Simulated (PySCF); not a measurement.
HCl2Ge, charge +1, singlet, at a GFN2-xTB geometry (a state made from the parent by changing its charge); HF/6-31G, TDHF (PySCF).

The PySCF input:
```python
from pyscf import gto, scf, tdscf

mol = gto.Mole()
mol.atom = '''
    Cl   -0.556209   -1.745296    0.005136
    Ge    0.510140   -0.004443    0.015955
    Cl   -0.524545    1.754777   -0.032616
    H     2.048342   -0.018999   -0.043402
'''
mol.basis = '6-31g'
mol.charge = 1
mol.spin = 0
mol.verbose = 4
mol.build()

mf = scf.RHF(mol)
mf.kernel()
td = mf.TDHF()
td.nstates = 5
td.kernel(x0=td.get_init_guess(mf, 13), nstates=5)
td.analyze()
```

What does PySCF print? Leave out banner, timings and long lists.


```
PySCF version 2.14.0

[INPUT] verbose = 4
[INPUT] num. atoms = 4
[INPUT] num. electrons = 66
[INPUT] charge = 1
[INPUT] spin (= nelec alpha-beta = 2S) = 0
[INPUT] symmetry False subgroup None
[INPUT] Mole.unit = angstrom
[INPUT] Symbol           X                Y                Z      unit          X                Y                Z       unit  Magmom
[INPUT]  1 Cl    -0.556209000000  -1.745296000000   0.005136000000 AA   -1.051082678018  -3.298131446299   0.009705633376 Bohr   0.0
[INPUT]  2 Ge     0.510140000000  -0.004443000000   0.015955000000 AA    0.964024885186  -0.008396053171   0.030150580317 Bohr   0.0
[INPUT]  3 Cl    -0.524545000000   1.754777000000  -0.032616000000 AA   -0.991246390010   3.316047939686  -0.061635307279 Bohr   0.0
[INPUT]  4 H      2.048342000000  -0.018999000000  -0.043402000000 AA    3.870805389444  -0.035902906641  -0.082017893258 Bohr   0.0

nuclear repulsion = 342.465330774522
number of shells = 27
number of NR pGTOs = 186
number of NR cGTOs = 55
basis = 6-31g
ecp = {}

******** <class 'pyscf.scf.hf.RHF'> ********
method = RHF
initial guess = minao
damping factor = 0
level_shift factor = 0
DIIS = <class 'pyscf.scf.diis.CDIIS'>
diis_start_cycle = 1
diis_space = 8
diis_damp = 0
SCF conv_tol = 1e-09
SCF conv_tol_grad = None
SCF max_cycles = 50
direct_scf = True
direct_scf_tol = 1e-13
Set gradient conv threshold to 3.16228e-05
Initial guess from minao.
init E= -2994.30230284252
  HOMO = -0.417829829252385  LUMO = -0.0359512194769858  gap/eV = 10.39145
cycle= 1 E= -2994.16092154511  delta_E= 0.141  |g|= 0.403  |ddm|= 2.11
  HOMO = -0.694236960335562  LUMO = -0.313679856139257  gap/eV = 10.35549
cycle= 2 E= -2994.24009487637  delta_E= -0.0792  |g|= 0.186  |ddm|= 1.22
  HOMO = -0.713562220688255  LUMO = -0.255043441425432  gap/eV = 12.47693
cycle= 3 E= -2994.24842278221  delta_E= -0.00833  |g|= 0.0419  |ddm|= 0.273
  HOMO = -0.704772519779422  LUMO = -0.242695126075977  gap/eV = 12.57377
cycle= 4 E= -2994.24893702841  delta_E= -0.000514  |g|= 0.0109  |ddm|= 0.0589
  HOMO = -0.703150816779099  LUMO = -0.241632548993349  gap/eV = 12.55855
cycle= 5 E= -2994.24904352109  delta_E= -0.000106  |g|= 0.00376  |ddm|= 0.0344
  HOMO = -0.704179686776369  LUMO = -0.241815635816805  gap/eV = 12.58157
cycle= 6 E= -2994.24905795101  delta_E= -1.44e-05  |g|= 0.00106  |ddm|= 0.0132
  HOMO = -0.704122294663959  LUMO = -0.241758849172442  gap/eV = 12.58155
cycle= 7 E= -2994.24905944038  delta_E= -1.49e-06  |g|= 0.000208  |ddm|= 0.00461
  HOMO = -0.704105727548855  LUMO = -0.241738796740927  gap/eV = 12.58165
cycle= 8 E= -2994.24905949583  delta_E= -5.54e-08  |g|= 3.54e-05  |ddm|= 0.000905
  HOMO = -0.704103437440405  LUMO = -0.241741887271171  gap/eV = 12.58150
cycle= 9 E= -2994.24905949726  delta_E= -1.43e-09  |g|= 5.74e-06  |ddm|= 0.000149
  HOMO = -0.704103624648018  LUMO = -0.241742191550978  gap/eV = 12.58150
cycle= 10 E= -2994.24905949729  delta_E= -3.23e-11  |g|= 1.26e-06  |ddm|= 2.24e-05
  HOMO = -0.704103719376091  LUMO = -0.241742002234859  gap/eV = 12.58150
Extra cycle  E= -2994.24905949732  delta_E= -2.59e-11  |g|= 6.03e-07  |ddm|= 3.71e-06
converged SCF energy = -2994.24905949732

******** <class 'pyscf.tdscf.rhf.TDHF'> for <class 'pyscf.scf.hf.RHF'> ********
nstates = 5 singlet
deg_eia_thresh = 1.000e-03
wfnsym = None
conv_tol = 1e-05
eigh lindep = 1e-12
eigh level_shift = 0
eigh max_cycle = 100

Excitation energies (eV)
[6.2383915  6.36750061 6.80633938 7.21359445 7.40338588]

** Singlet excitation energies and oscillator strengths **
Excited State   1:      6.23839 eV    198.74 nm  f=0.0026
      32 -> 34        0.69774
Excited State   2:      6.36750 eV    194.71 nm  f=0.0006
      33 -> 34       -0.69655
Excited State   3:      6.80634 eV    182.16 nm  f=0.0158
      31 -> 34       -0.59574
      31 -> 35       -0.18067
      33 -> 35        0.28562
Excited State   4:      7.21359 eV    171.88 nm  f=0.0035
      30 -> 36       -0.14478
      31 -> 35        0.59600
      33 -> 35        0.29634
Excited State   5:      7.40339 eV    167.47 nm  f=0.0651
      29 -> 34        0.10374
      29 -> 35        0.19886
      31 -> 34        0.30074
      31 -> 35       -0.24405
      32 -> 36        0.20412
      33 -> 35        0.48204

** Transition electric dipole moments (AU) **
state          X           Y           Z        Dip. S.      Osc.
  1         0.0955     -0.0018     -0.0890      0.0170      0.0026
  2        -0.0006     -0.0615      0.0007      0.0038      0.0006
  3        -0.0028     -0.3083      0.0033      0.0950      0.0158
  4         0.0013      0.1414     -0.0015      0.0200      0.0035
  5         0.0054      0.5990     -0.0065      0.3589      0.0651

** Transition velocity dipole moments (imaginary part, AU) **
state          X           Y           Z        Dip. S.      Osc.
  1         0.0214     -0.0004     -0.0228      0.0010      0.0028
  2        -0.0002     -0.0190      0.0002      0.0004      0.0010
  3         0.0000      0.0036     -0.0000      0.0000      0.0000
  4         0.0004      0.0433     -0.0005      0.0019      0.0047
  5         0.0008      0.0916     -0.0010      0.0084      0.0206

** Transition magnetic dipole moments (imaginary part, AU) **
state          X           Y           Z
  1        -0.0101     -1.1152      0.0120
  2        -0.7143      0.0071      0.0550
  3        -0.0101     -0.0001     -0.0143
  4        -0.2592      0.0017     -0.0631
  5        -0.1616     -0.0001     -0.1422
```
